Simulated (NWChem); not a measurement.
Molecule: C₃H₅B; SMILES C#CBC

Computed with NWChem. Pople sets run with spherical d functions. STO-3G and 3-21G are far too small for this property and stand as cheap habits. Structure relaxed at the PBE0/def2-SVP level. Field at 589 nm.

Problem. Order these runs by computing time, cheapest first, and give rough ratios: B3LYP/STO-3G; B3LYP/6-31G*; B3LYP/def2-SVPD.

Solution. B3LYP/STO-3G (1), B3LYP/6-31G* (4), B3LYP/def2-SVPD (10). Ratios are rough, from one shared machine; the cheapest took very roughly 9 core-seconds. What differs between the cheapest and the dearest: isotropic polarisability (bohr³) 23.9 → 54.1; anisotropy (bohr³) 32.5 → 37.4.
